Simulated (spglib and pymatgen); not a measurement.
Total pair distribution g(r) of the ideal crystal, all pairs weighted alike, broadened by a Gaussian of σ = 0.08 Å:

```
r (Å) | g(r)
      1.6 |  0.00
      1.7 |  0.01
      1.8 | ## 0.27
      1.9 | ########### 1.32
      2.0 | ############# 1.57
      2.1 | ######## 0.93
      2.2 | #### 0.53
      2.3 | #### 0.50
      2.4 | ###### 0.70
      2.5 | ######## 0.99
      2.6 | ########## 1.23
      2.7 | ######################## 3.00
      2.8 | ############################## 3.69
      2.9 | ########### 1.35
      3.0 | ###### 0.75
      3.1 | ### 0.40
      3.2 | ###### 0.72
      3.3 | ########### 1.30
      3.4 | ######## 0.93
      3.5 | ### 0.42
      3.6 | # 0.15
      3.7 | # 0.14
      3.8 | ######## 0.94
      3.9 | ############### 1.81
      4.0 | ###### 0.76
      4.1 | # 0.08
      4.2 | # 0.15
      4.3 | ###### 0.74
      4.4 | ############# 1.56
      4.5 | ############# 1.59
      4.6 | ############ 1.45
      4.7 | ################# 2.07
      4.8 | ################### 2.33
      4.9 | ############ 1.50
      5.0 | ######### 1.06
      5.1 | ### 0.42
      5.2 | # 0.17
      5.3 | ## 0.24
      5.4 | ### 0.32
      5.5 | ###### 0.70
      5.6 | #### 0.44
      5.7 | ## 0.22
      5.8 | ##### 0.66
      5.9 | ############ 1.43
      6.0 | ############ 1.52
```

Task: To which candidate does the pair distribution belong?
(A) SrNdFeO4, I4mm (No. 107), a = b = 3.9034 Å, c = 12.5666 Å, α = β = γ = 90.00°
(B) Sr2NbFeO6, P4/mmm (No. 123), a = b = 5.6972 Å, c = 4.0457 Å, α = β = γ = 90.00°
(C) Sr2NdMn2O7, I4/mmm (No. 139), a = b = 3.9151 Å, c = 20.1014 Å, α = β = γ = 90.00°

Result: A, SrNdFeO4, I4mm (No. 107), a = b = 3.9034 Å, c = 12.5666 Å, α = β = γ = 90.00°

Other candidates: Sr2NbFeO6, DFT-relaxed, Materials Project mp-1218744; Sr2NdMn2O7, DFT-relaxed, Materials Project mp-1218717.

Structure: Materials Project mp-1218098, relaxed with DFT. Worked out with spglib and pymatgen to 0.01 Å.
